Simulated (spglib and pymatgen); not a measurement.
Space group Fd-3m, origin choice 1 (No. 227); a = b = c = 8.026 Å, α = β = γ = 90.00°

```tsv
atom	site	symmetry	x	y	z
Bi	8b	-43m	0.5000	0.5000	0.5000
Au	16c	.-3m	0.1250	0.1250	0.1250
```

Task: Which lines does a powder of this crystal give with Co Kα radiation (λ = 1.79026 Å)?

Result: Simulated powder pattern, Co Kα, λ = 1.79026 Å (kinematic, ideal powder, no thermal factors, no anomalous dispersion; the 30 strongest lines at most, above 1 %, up to 2θ = 90°):

```
2θ (°)  d (Å)  I/Imax (%)          hkl
------  -----  ----------  -----------
22.27   4.634         4.0        (111)
36.77   2.838          28        (220)
43.42   2.420         100        (311)
45.45   2.317          39        (222)
52.99   2.007         4.3        (400)
66.23   1.638          11        (422)
70.83   1.545          34  (511)+(333)
78.23   1.419          30        (440)
89.71   1.269         5.5        (620)
```

The structure is the DFT-relaxed one (GGA, GGA+U or r2SCAN) of Materials Project entry mp-570113. By spglib and pymatgen, symprec 0.01 Å.
